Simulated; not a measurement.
Run on Ni3Al (P4mm, 4 atoms in the cell): relaxation of the atoms.

Level of theory: PBE (plane waves, PAW).

The change in words: one atom moved by 0.15 angstrom; relax: default → atoms; relax.f_tol: default → 0.002 eV/Å. Reference geometry:
```xyz
4
Lattice="3.5878 0.0000 0.0000 0.0000 3.5878 0.0000 0.0000 0.0000 3.5878" Properties=species:S:1:pos:R:3 pbc="T T T"
Al     0.0000     0.0000     0.0000
Ni     0.0000     1.7939     1.7939
Ni     1.7939     0.0000     1.7939
Ni     1.7939     1.7939     0.0000
```
Moments meant for the start (each program seeds them in its own way; μB, in the order of the atoms Al Ni Ni Ni): 0.0 0.5 0.5 0.5.

Reference input (self-consistent single point, DFT, PBE, plane waves, default PAW files): basis.ecutwfc = 420 eV; kpoints.mp_grid.grid = 9 9 9; hamiltonian.xc = pbe; hamiltonian.pseudopotentials = {kind: paw} (the program's default PAW files); magnetization.spin_polarized = true; scf.occupations.method = gaussian; scf.occupations.width = 0.1 eV. This run's input differs from it in these lines:

```diff
@@ -7,3 +7,3 @@
   atoms:
-    - { symbol: Al, position: [0.000000, 0.000000, 0.000000] }
+    - { symbol: Al, position: [0.000000, 0.000000, 0.041808] }
     - { symbol: Ni, position: [0.000000, 0.500000, 0.500000], spin: 0.5 }
@@ -22,2 +22,4 @@
   occupations: { method: gaussian, width: 0.1 eV }
+relax:
+  f_tol: 0.002
 output:
```

The program printed (abridged):

```
   [... SCF lines of the steps left out ...]
relax step   1: F+E_penalty+E_count = -18058.31202593 eV  Δ(F+E_penalty+E_count) = +0.000e0 eV  max|allowed force component| = 1.077e0 eV/Å  Δτ_max = 0.0000 Å  (15 SCF iters, dr2 threshold 1.00e-7 eV, accepted)
relax step   2: F+E_penalty+E_count = -18058.35191524 eV  Δ(F+E_penalty+E_count) = -3.989e-2 eV  max|allowed force component| = 7.557e-1 eV/Å  Δτ_max = 0.0313 Å  (8 SCF iters, dr2 threshold 7.25e-5 eV, accepted)
relax step   3: F+E_penalty+E_count = -18058.39194196 eV  Δ(F+E_penalty+E_count) = -4.003e-2 eV  max|allowed force component| = 1.987e-2 eV/Å  Δτ_max = 0.0802 Å  (8 SCF iters, dr2 threshold 3.57e-5 eV, accepted)
relax step   4: F+E_penalty+E_count = -18058.39194863 eV  Δ(F+E_penalty+E_count) = -6.668e-6 eV  max|allowed force component| = 1.983e-2 eV/Å  Δτ_max = 0.0000 Å  (8 SCF iters, accepted)
relax step   5: F+E_penalty+E_count = -18058.39197454 eV  Δ(F+E_penalty+E_count) = -2.591e-5 eV  max|allowed force component| = 3.609e-5 eV/Å  Δτ_max = 0.0020 Å  (7 SCF iters, dr2 threshold 2.46e-8 eV, accepted)
relax step   6: F+E_penalty+E_count = -18058.39197454 eV  Δ(F+E_penalty+E_count) = -1.750e-9 eV  max|allowed force component| = 3.462e-5 eV/Å  Δτ_max = 0.0000 Å  (2 SCF iters, accepted)
the relaxation is at rest under the 8 symmetry operations that the run kept from its start: a minimum is not shown …
the relaxation's final electronic state is not compared with the one that a single-point calculation of its input finds at the relaxed geometry …
Stability not checked: this state was not tested for a lower state beside it, because too few of the mixer's solves of this state at the end of the SCF gave a …
Magnetization: 0.7487 μB (28.8744 up, 28.1256 down)
   [... lines left out ...]
Absolute magnetization: 0.9485 μB (∫|ρ↑−ρ↓|, with the PAW one-centre terms)
Free energy (F): -18058.391975 eV
Fermi energy:    15.401072 eV
   [... lines left out ...]
  atoms:
    - { symbol: Al, position: [-5.535669705114029e-35, 0.0, 0.010453405536339668] }
    - { symbol: Ni, position: [5.032427004649117e-36, 0.49999999999999994, 0.5104519395857995] }
    - { symbol: Ni, position: [0.49999999999999994, 0.0, 0.5104519395857995] }
    - { symbol: Ni, position: [0.49999999999999994, 0.49999999999999994, 0.010450715292061074] }
```

The run converged. 

Summary of the result:
Free energy E − TS (on the zero of these files): -18058.3920 eV
Fermi level (on the code's own zero): 15.40 eV
Pressure: -3.08 GPa
Size of the cell's spin moment: 0.75 μB
Relaxation steps: 6

The starting cell has typed, rounded lattice constants, without a prior relaxation at this level. Its lattice was rescaled by up to half a per cent. For this run, on top of that: one atom moved by 0.15 angstrom. The magnetic order is the one reached from the typed start; others were not searched systematically. The relaxation keeps the symmetry of its start, so its end need not be a minimum. The program's pressure includes its estimate of the finite-basis (Pulay) stress.

Cost on one core of a shared machine: roughly 2 min.

Keys are those of the program.
